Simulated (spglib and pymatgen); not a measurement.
```
CELL_PARAMETERS angstrom
      8.31225     0.00000     0.00000
      0.00000     2.49996     4.18349
      0.00000    -2.49996     4.18349
ATOMIC_POSITIONS crystal
  Zr 0.68358 0.66988 0.66988
  Zr 0.31642 0.66988 0.66988
  Zr 0.81064 0.33580 0.33580
  Zr 0.18936 0.33580 0.33580
  Cr 0.50000 0.15900 0.15900
  Cr 0.00000 0.33815 0.83413
  Cr 0.00000 0.83413 0.33815
  Cr 0.00000 0.82987 0.82987
  Co 0.74338 0.00601 0.00601
  Co 0.25662 0.00601 0.00601
  Co 0.50000 0.65455 0.16137
  Co 0.50000 0.16137 0.65455
```

Question: Give the reciprocal lattice vectors (with 2π) and the volume of the Brillouin zone.

Answer: rows in 1/Å:
```
 0.7559   0.0000   0.0000
 0.0000   1.2567   0.7510
 0.0000  -1.2567   0.7510
```

Zone volume 1.427 Å⁻³.

Question: How many irreducible k-points remain of a Γ-centred 6×10×10 mesh, with time reversal?

Answer: 124 of 600.

Coordinates from mp-1215305 of the Materials Project (computed, not measured). Analysis: spglib and pymatgen, 0.01 Å.
